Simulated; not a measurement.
# O on Ag(111): change of the work function, part 2 of 4

How does O on the fcc site change the work function of Ag(111) as the layer fills?

Plane-wave DFT, PBE, built-in PAW.

So far, work function, upper face (eV): step 2 (the clean slab) 4.47.

## 3. Adsorbate added, k-mesh 4×4×1, coverage 0.111 ML

System of this step: Ag36O (O/Ag(111)). The cell holds 37 atoms: 36 Ag and 1 O. Its edges and angles: a = 8.676 Å, b = 8.676 Å, c = 26.552 Å, α = 90.0°, β = 90.0°, γ = 60.0°. Vacuum lies along c.

The clean slab as it ended is repeated in the plane and the adsorbate is set on one face; the cell's size fixes the coverage, and the k-mesh shrinks with it to keep the sampling density about even. Adsorbate and upper layers relax, since the dipole depends on the height.

The input, input.yaml:

```yaml
crystal:
  lattice:
    - [8.6762002052, 1.0e-10, 0.0]
    - [4.3381001025, 7.5138097861, 0.0]
    - [0.0, 0.0, 26.552361755]
  atoms:
    - { symbol: Ag, position: [0.0, 0.0, 0.3389528993] }
    - { symbol: Ag, position: [0.1111111111, 0.1111111111, 0.4278851993] }
    - { symbol: Ag, position: [0.2222222222, 0.2222222222, 0.5178463277] }
    - { symbol: Ag, position: [0.0, 0.0, 0.6086555091] }
    - { symbol: Ag, position: [0.0, 0.3333333333, 0.3389528993] }
    - { symbol: Ag, position: [0.1111111111, 0.4444444444, 0.4278851993] }
    - { symbol: Ag, position: [0.2222222222, 0.5555555556, 0.5178463277] }
    - { symbol: Ag, position: [0.0, 0.3333333333, 0.6086555091] }
    - { symbol: Ag, position: [0.0, 0.6666666667, 0.3389528993] }
    - { symbol: Ag, position: [0.1111111111, 0.7777777778, 0.4278851993] }
    - { symbol: Ag, position: [0.2222222222, 0.8888888889, 0.5178463277] }
    - { symbol: Ag, position: [0.0, 0.6666666667, 0.6086555091] }
    - { symbol: Ag, position: [0.3333333333, 0.0, 0.3389528993] }
    - { symbol: Ag, position: [0.4444444444, 0.1111111111, 0.4278851993] }
    - { symbol: Ag, position: [0.5555555556, 0.2222222222, 0.5178463277] }
    - { symbol: Ag, position: [0.3333333333, 0.0, 0.6086555091] }
    - { symbol: Ag, position: [0.3333333333, 0.3333333333, 0.3389528993] }
    - { symbol: Ag, position: [0.4444444444, 0.4444444444, 0.4278851993] }
    - { symbol: Ag, position: [0.5555555556, 0.5555555556, 0.5178463277] }
    - { symbol: Ag, position: [0.3333333333, 0.3333333333, 0.6086555091] }
    - { symbol: Ag, position: [0.3333333333, 0.6666666667, 0.3389528993] }
    - { symbol: Ag, position: [0.4444444444, 0.7777777778, 0.4278851993] }
    - { symbol: Ag, position: [0.5555555556, 0.8888888889, 0.5178463277] }
    - { symbol: Ag, position: [0.3333333333, 0.6666666667, 0.6086555091] }
    - { symbol: Ag, position: [0.6666666667, 0.0, 0.3389528993] }
    - { symbol: Ag, position: [0.7777777778, 0.1111111111, 0.4278851993] }
    - { symbol: Ag, position: [0.8888888889, 0.2222222222, 0.5178463277] }
    - { symbol: Ag, position: [0.6666666667, 0.0, 0.6086555091] }
    - { symbol: Ag, position: [0.6666666667, 0.3333333333, 0.3389528993] }
    - { symbol: Ag, position: [0.7777777778, 0.4444444444, 0.4278851993] }
    - { symbol: Ag, position: [0.8888888889, 0.5555555556, 0.5178463277] }
    - { symbol: Ag, position: [0.6666666667, 0.3333333333, 0.6086555091] }
    - { symbol: Ag, position: [0.6666666667, 0.6666666667, 0.3389528993] }
    - { symbol: Ag, position: [0.7777777778, 0.7777777778, 0.4278851993] }
    - { symbol: Ag, position: [0.8888888889, 0.8888888889, 0.5178463277] }
    - { symbol: Ag, position: [0.6666666667, 0.6666666667, 0.6086555091] }
    - { symbol: O, position: [0.1111111111, 0.1111111111, 0.6610471007] }
kpoints:
  mp_grid: { grid: [4, 4, 1] }
hamiltonian:
  xc: pbe
scf:
  occupations: { method: fermi_dirac, width: 0.1 }
  convergence: { dr2_threshold: 1.0e-08 }
efield:
  axis: 3
  dipole_correction: true
  ramp_position: 0.97
  ramp_width: 0.06
relax:
  f_tol: 0.02
  max_steps: 60
  constraints:
    - { sites: [0, 1, 4, 5, 8, 9, 12, 13, 16, 17, 20, 21, 24, 25, 28, 29, 32, 33] }
output:
  write_potential: true
  write_density: true
  volumetric_format: npy
```

Started as:

```
dft run input.yaml --threads 8 --pin off --max-ram 16384MiB --backend cpu --events-out ev --progress --plain --runs-dir out
```

Numbers of over 12 decimals in the logs are rounded to 6 here.

What it wrote:

```text
[...]
Crystal: 37 atoms, lattice volume = 1730.983 Å³
Basis set: ecut = 420 eV, 33851 PW (Γ), exchange–correlation on 120×120×360 points (8 copies of the dense FFT grid, shifted against one another)
Bands: 414, of which v1, the nominal top of the filled ones, is band 345 counted from 1 (344 counted from 0)
Symmetry: 6 space group operations
[...]
k-points: 4 of 16 (time reversal used)
[...]
SCF iter   1: F=—  HF=-273819.022443 eV  |F-HF|=—  |Δ(HF+E_count)|=         —  Δρ=1.96e-3  dr2=1.64e-1  ethr=1.77e-3  p=-0.246 e·Å  D=-2.57e-2 V/Å  ΔV_dip=0.68 eV  dr2_dipole=1.09e-2  V_vac-E_F(+/−)=5.09/4.40 eV  ⟨swp⟩=6.5  Hψ=6504  notcnv=0  defer=138
[...]
SCF iter   9: F=-273819.062352 eV  HF=-273819.062352 eV  |F-HF|=1.63e-8  |Δ(HF+E_count)|=   4.16e-8  Δρ=4.73e-7  dr2=4.30e-9  ethr=1.45e-12  p=-0.234 e·Å  D=-2.44e-2 V/Å  ΔV_dip=0.65 eV  dr2_dipole=3.04e-10  V_vac-E_F(+/−)=5.13/4.49 eV  ⟨swp⟩=7.0  Hψ=10886  notcnv=0
SCF 1 converged in 9 iterations: F = -273819.062352 eV  dr2 = 4.30e-9
[...]
relax step   1: F+E_penalty+E_count = -273819.06235238 eV  Δ(F+E_penalty+E_count) = +0.000e0 eV  max|allowed force component| = 4.149e-1 eV/Å  Δτ_max = 0.0000 Å  (9 SCF iters, accepted)
[...]
SCF iter   9: F=-273819.148743 eV  HF=-273819.148743 eV  |F-HF|=8.04e-8  |Δ(HF+E_count)|=   4.76e-8  Δρ=3.27e-7  dr2=1.19e-9  ethr=1.45e-12  p=-0.218 e·Å  D=-2.28e-2 V/Å  ΔV_dip=0.61 eV  dr2_dipole=1.70e-12  V_vac-E_F(+/−)=5.10/4.49 eV  ⟨swp⟩=8.0  Hψ=9563  notcnv=0
SCF 2 converged in 9 iterations: F = -273819.148743 eV  dr2 = 1.19e-9
relax step   2: F+E_penalty+E_count = -273819.14874334 eV  Δ(F+E_penalty+E_count) = -8.639e-2 eV  max|allowed force component| = 4.284e-1 eV/Å  Δτ_max = 0.0979 Å  (9 SCF iters, accepted)
SCF iter   1: F=—  HF=-273819.166968 eV  |F-HF|=—  |Δ(HF+E_count)|=         —  Δρ=6.16e-4  dr2=4.16e-3  ethr=7.94e-6  p=-0.218 e·Å  D=-2.28e-2 V/Å  ΔV_dip=0.61 eV  dr2_dipole=1.14e-4  V_vac-E_F(+/−)=5.10/4.49 eV  ⟨swp⟩=3.5  Hψ=2884  notcnv=0  defer=184
[...]
SCF iter   8: F=-273819.166239 eV  HF=-273819.166239 eV  |F-HF|=2.34e-8  |Δ(HF+E_count)|=   7.15e-8  Δρ=2.39e-7  dr2=1.24e-9  ethr=1.45e-12  p=-0.207 e·Å  D=-2.17e-2 V/Å  ΔV_dip=0.58 eV  dr2_dipole=2.19e-10  V_vac-E_F(+/−)=5.07/4.49 eV  ⟨swp⟩=8.0  Hψ=9447  notcnv=0
SCF 3 converged in 8 iterations: F = -273819.166239 eV  dr2 = 1.24e-9
relax step   3: F+E_penalty+E_count = -273819.16623893 eV  Δ(F+E_penalty+E_count) = -1.750e-2 eV  max|allowed force component| = 1.585e-1 eV/Å  Δτ_max = 0.0278 Å  (8 SCF iters, accepted)
SCF iter   1: F=—  HF=-273819.167994 eV  |F-HF|=—  |Δ(HF+E_count)|=         —  Δρ=3.42e-4  dr2=1.48e-3  ethr=1.29e-6  p=-0.207 e·Å  D=-2.17e-2 V/Å  ΔV_dip=0.58 eV  dr2_dipole=9.65e-5  V_vac-E_F(+/−)=5.07/4.49 eV  ⟨swp⟩=3.5  Hψ=2904  notcnv=0  defer=184
[...]
SCF iter   7: F=-273819.168231 eV  HF=-273819.168231 eV  |F-HF|=4.20e-8  |Δ(HF+E_count)|=   1.48e-7  Δρ=4.87e-7  dr2=3.22e-9  ethr=1.45e-12  p=-0.201 e·Å  D=-2.10e-2 V/Å  ΔV_dip=0.56 eV  dr2_dipole=6.11e-11  V_vac-E_F(+/−)=5.05/4.49 eV  ⟨swp⟩=8.0  Hψ=9577  notcnv=0
SCF 4 converged in 7 iterations: F = -273819.168231 eV  dr2 = 3.22e-9
relax step   4: F+E_penalty+E_count = -273819.16823095 eV  Δ(F+E_penalty+E_count) = -1.992e-3 eV  max|allowed force component| = 3.297e-3 eV/Å  Δτ_max = 0.0143 Å  (7 SCF iters, accepted)
NSCF: frozen V_eff on 4 k-points
[...]
SCF converged after 7 iterations
Free energy (F): -273819.168231 eV
[...]
Internal energy: -273818.781968 eV  (E = F + TS)
E sigma→0 (E₀):  -273818.975100 eV
Entropy (-TS):   -0.386263 eV (-10.440 meV/atom)
Fermi energy:    3.135565 eV
Dipole field:    D = -0.020987 V/Å  (p = -0.200757 e·Å, saw-weighted, corrected)
Work function:   Φ+ = 5.0499 eV   Φ− = 4.4927 eV
[...]
--- Forces (eV/Å), atoms counted from 1 ---
  atom   1  Ag     0.02101978     0.01213577    -0.14666411
  atom   2  Ag     0.00000000    -0.00000000     0.16799384
  atom   3  Ag     0.00006322     0.00003650    -0.00273121
  atom   4  Ag    -0.00285525    -0.00164848     0.00219164
  atom   5  Ag     0.00000000    -0.02427155    -0.14666411
  atom   6  Ag     0.01219724     0.01804234     0.13123354
  atom   7  Ag    -0.00052093     0.00030076    -0.00132883
  atom   8  Ag    -0.00000000     0.00329695     0.00219164
  atom   9  Ag    -0.00126446     0.00073004    -0.13984548
  atom  10  Ag    -0.00952651    -0.01958429     0.13123354
  atom  11  Ag     0.00000000    -0.00007300    -0.00273121
  atom  12  Ag    -0.00104386     0.00060267    -0.00024443
  atom  13  Ag    -0.02101978     0.01213577    -0.14666411
  atom  14  Ag     0.02172375     0.00154195     0.13123354
  atom  15  Ag     0.00000000    -0.00060152    -0.00132883
  atom  16  Ag     0.00285525    -0.00164848     0.00219164
  atom  17  Ag     0.00333605     0.00192607    -0.14762314
  atom  18  Ag     0.00000000    -0.00000000     0.12130176
  atom  19  Ag     0.00052093     0.00030076    -0.00132883
  atom  20  Ag     0.00085453     0.00049336    -0.00031798
  atom  21  Ag     0.00000000    -0.00385213    -0.14762314
  atom  22  Ag     0.00952651    -0.01958429     0.13123354
  atom  23  Ag    -0.00090462     0.00052228    -0.00111661
  atom  24  Ag     0.00000000    -0.00098673    -0.00031798
  atom  25  Ag     0.00000000    -0.00146007    -0.13984548
  atom  26  Ag    -0.02172375     0.00154195     0.13123354
  atom  27  Ag    -0.00006322     0.00003650    -0.00273121
  atom  28  Ag     0.00000000    -0.00120534    -0.00024443
  atom  29  Ag    -0.00333605     0.00192607    -0.14762314
  atom  30  Ag    -0.01219724     0.01804234     0.13123354
  atom  31  Ag     0.00000000    -0.00104456    -0.00111661
  atom  32  Ag    -0.00085453     0.00049336    -0.00031798
  atom  33  Ag     0.00126446     0.00073004    -0.13984548
  atom  34  Ag     0.00000000    -0.00000000     0.23442747
  atom  35  Ag     0.00090462     0.00052228    -0.00111661
  atom  36  Ag     0.00104386     0.00060267    -0.00024443
  atom  37  O     -0.00000000     0.00000000     0.00191390
  max |Σ_I F_I| component: 2.29e-6 eV/Å
--- Band table (eV) ---
  k-point 0: bands = [... 341 lower, 1.9177, 2.2658, 2.3327, 2.7537, 2.7537, 2.7606, 3.2142, 3.2142, ... 65 higher]
  k-point 1: bands = [... 341 lower, 2.1578, 2.3249, 2.5441, 2.7087, 2.7697, 3.1870, 3.7592, 3.8123, ... 65 higher]
  k-point 2: bands = [... 341 lower, 2.9303, 2.9618, 2.9919, 3.1946, 3.2941, 3.3641, 3.6388, 3.7696, ... 65 higher]
  k-point 3: bands = [... 341 lower, 2.9067, 3.0213, 3.1050, 3.1664, 3.5711, 3.6154, 3.6617, 3.7758, ... 65 higher]
--- Relaxed structure (4 steps of the walk, 4 accepted, 0 SCFs on fresh bases) ---
  F+E_penalty+E_count = -273819.16823095 eV   max|allowed force component| = 3.297e-3 eV/Å
  atoms:
[...]
- { symbol: Ag, position: [0.111111, 0.111111, 0.427885] }
    - { symbol: Ag, position: [0.221800, 0.221800, 0.518660] }
    - { symbol: Ag, position: [-0.00583252, -0.00583252, 0.610928] }
    - { symbol: Ag, position: [1.1111084274872951e-11, 0.333333, 0.3389528993] }
    - { symbol: Ag, position: [0.111111, 0.444444, 0.427885] }
    - { symbol: Ag, position: [0.221601, 0.555866, 0.517576] }
    - { symbol: Ag, position: [-0.00583252, 0.344998, 0.610928] }
    - { symbol: Ag, position: [-2.2222224060897133e-11, 0.666667, 0.3389528993] }
    - { symbol: Ag, position: [0.111111, 0.777778, 0.427885] }
    - { symbol: Ag, position: [0.221800, 0.889733, 0.518660] }
    - { symbol: Ag, position: [-0.000412927, 0.666873, 0.607391] }
    - { symbol: Ag, position: [0.333333, 1.1111113280699722e-11, 0.3389528993] }
    - { symbol: Ag, position: [0.444444, 0.111111, 0.427885] }
    - { symbol: Ag, position: [0.555866, 0.221601, 0.517576] }
    - { symbol: Ag, position: [0.344998, -0.00583252, 0.610928] }
    - { symbol: Ag, position: [0.333333, 0.333333, 0.3389528993] }
    - { symbol: Ag, position: [0.444444, 0.444444, 0.427885] }
    - { symbol: Ag, position: [0.555866, 0.555866, 0.517576] }
    - { symbol: Ag, position: [0.334662, 0.334662, 0.607799] }
    - { symbol: Ag, position: [0.333333, 0.666667, 0.3389528993] }
    - { symbol: Ag, position: [0.444444, 0.777778, 0.427885] }
    - { symbol: Ag, position: [0.552711, 0.890311, 0.518177] }
    - { symbol: Ag, position: [0.334662, 0.664008, 0.607799] }
    - { symbol: Ag, position: [0.666667, -2.2222204306928902e-11, 0.3389528993] }
    - { symbol: Ag, position: [0.777778, 0.111111, 0.427885] }
    - { symbol: Ag, position: [0.889733, 0.221800, 0.518660] }
    - { symbol: Ag, position: [0.666873, -0.000412927, 0.607391] }
    - { symbol: Ag, position: [0.666667, 0.333333, 0.3389528993] }
    - { symbol: Ag, position: [0.777778, 0.444444, 0.427885] }
    - { symbol: Ag, position: [0.890311, 0.552711, 0.518177] }
    - { symbol: Ag, position: [0.664008, 0.334662, 0.607799] }
    - { symbol: Ag, position: [0.666667, 0.666667, 0.3389528993] }
    - { symbol: Ag, position: [0.777778, 0.777778, 0.427885] }
    - { symbol: Ag, position: [0.890311, 0.890311, 0.518177] }
    - { symbol: Ag, position: [0.666873, 0.666873, 0.607391] }
    - { symbol: O, position: [0.111111, 0.111111, 0.656831] }
```

Wall time 3.7 min (8 threads of Arm Neoverse V2, shared host); peak memory 12 GiB.

Step by step:

```tsv
step	energy less that of the first step (eV)	largest force component (eV/Å)
1	0.0000	0.4149
2	-0.0864	0.4284
3	-0.1039	0.1585
4	-0.1059	0.0033
```

The run keeps the 6 symmetry operations that it works with, so distortions that break them were not tested.

The atoms that moved most (Å):

```tsv
atom	dx	dy	dz	length
O37	0.000	0.000	-0.112	0.112
Ag4	-0.076	-0.044	0.060	0.106
Ag16	0.076	-0.044	0.060	0.106
Ag8	0.000	0.088	0.060	0.106
Ag12	-0.003	0.002	-0.034	0.034
Ag28	0.000	-0.003	-0.034	0.034
Ag36	0.003	0.002	-0.034	0.034
Ag32	-0.017	0.010	-0.023	0.030
```

The relaxed structure:

```xyz
37
Lattice="8.6762 0.0000 0.0000 4.3381 7.5138 0.0000 0.0000 0.0000 26.5524" Properties=species:S:1:pos:R:3
Ag    0.0000    0.0000    9.0000
Ag    1.4460    0.8349   11.3614
Ag    2.8866    1.6666   13.7717
Ag   -0.0759   -0.0438   16.2216
Ag    1.4460    2.5046    9.0000
Ag    2.8921    3.3395   11.3614
Ag    4.3341    4.1767   13.7429
Ag    1.4460    2.5923   16.2216
Ag    2.8921    5.0092    9.0000
Ag    4.3381    5.8441   11.3614
Ag    5.7841    6.6853   13.7717
Ag    2.8894    5.0108   16.1277
Ag    2.8921    0.0000    9.0000
Ag    4.3381    0.8349   11.3614
Ag    5.7841    1.6651   13.7429
Ag    2.9680   -0.0438   16.2216
Ag    4.3381    2.5046    9.0000
Ag    5.7841    3.3395   11.3614
Ag    7.2342    4.1767   13.7429
Ag    4.3554    2.5146   16.1385
Ag    5.7841    5.0092    9.0000
Ag    7.2302    5.8441   11.3614
Ag    8.6577    6.6896   13.7588
Ag    5.7841    4.9892   16.1385
Ag    5.7841    0.0000    9.0000
Ag    7.2302    0.8349   11.3614
Ag    8.6817    1.6666   13.7717
Ag    5.7841   -0.0031   16.1277
Ag    7.2302    2.5046    9.0000
Ag    8.6762    3.3395   11.3614
Ag   10.1222    4.1530   13.7588
Ag    7.2129    2.5146   16.1385
Ag    8.6762    5.0092    9.0000
Ag   10.1222    5.8441   11.3614
Ag   11.5868    6.6896   13.7588
Ag    8.6789    5.0108   16.1277
O     1.4460    0.8349   17.4404
```

Numbers from this step:

```yaml
energy_at_zero_smearing: -273818.9751 eV
work_function_upper_face: 5.050 eV
work_function_lower_face: 4.493 eV
dipole_along_the_normal: -0.2008 e·Å
step_between_the_vacuum_levels: 0.5572 eV
```

Running mean over 2.361 Å of the planar mean; the ramp of the sawtooth is left out. The electron's electrostatic potential energy less the Fermi level by z:

```tsv
z (Å)	electron's electrostatic potential energy less the Fermi level (eV)
4	4.49
5	4.49
6	4.42
7	3.52
8	-2.19
9	-5.80
10	-5.98
11	-6.03
12	-5.86
13	-5.82
14	-5.94
15	-5.65
16	-5.84
17	-3.42
18	3.02
19	4.86
20	5.04
21	5.05
22	5.05
23	5.05
```

The relaxation took 4 steps and lowered the energy by 0.11 eV; the largest force on the free atoms ends at 0.0033 eV/Å.

The covered face has 5.05 eV, +0.58 eV against the clean one; the bare back face has moved by +0.04 eV, a measure of how thin the slab is.

(Continued in part 3 of 4.)

[Logs are printed without paths, hosts, clocks, repeated set-up lines and the standing remarks that a program may print on its own settings, such as how far it seeks lower states.]

[Hosts, paths, dates, database ids (printed as entryN), source tags and the programs' standing remarks are cut or masked in the printed files.]

[Maps of the electrostatic potential energy from the program leave out the sawtooth potential of an applied field or a dipole correction, so their vacuum need not be flat; planar profiles and work functions include it.]
